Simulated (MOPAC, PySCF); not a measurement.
CH₄GeS, SMILES `[CH3][Ge][SH]` (lower singlet; C–Ge–S–H torsion 0°), neutral singlet in the gas phase. This singlet lies 1.65 eV below the relaxed triplet at the level frozen-core CCSD(T)/cc-pVTZ // B3LYP-D3(BJ)/def2-TZVP (unnamed code).

Cartesian coordinates (Å):
```xyz
7

C     -0.9101     0.1483    -0.3162
Ge     0.1427    -1.5699    -0.2816
S      2.2004    -0.6531    -0.1420
H     -1.9798    -0.0546    -0.3762
H     -0.7084     0.7290     0.5871
H     -0.6136     0.7487    -1.1798
H      1.8688     0.6515    -0.1394
```
Charge 0, multiplicity 1.

All levels are single points at this geometry (B3LYP-D3(BJ)/def2-TZVP); Pople sets use spherical d functions. Orbital energies aren't observables, and empty levels follow the basis.

```tsv
level	HOMO (eV)	LUMO (eV)	gap (eV)	dipole (D)	vertical IE, Delta-SCF (eV)
B3LYP-D3(BJ)/def2-TZVP in PySCF	-6.58	-2.51	4.07	1.70	–
PBE-D3(BJ)/def2-TZVP in PySCF	-5.72	-3.06	2.67	1.68	–
B3LYP/6-311+G** (LANL2DZ on Ge) in PySCF	-6.60	-2.61	3.99	2.03	–
B3LYP/LANL2DZ in PySCF	-6.52	-2.50	4.02	2.53	–
BP86/6-31G* in PySCF	-5.75	-3.12	2.63	2.25	–
HF/3-21G in PySCF	-9.09	0.56	9.64	3.22	–
HF/6-31G* in PySCF	-9.05	0.66	9.71	2.50	8.02
PM3 in MOPAC	-9.34	-1.00	8.34	2.94	–
PM7 in MOPAC	-8.65	-1.56	7.09	2.86	–
```
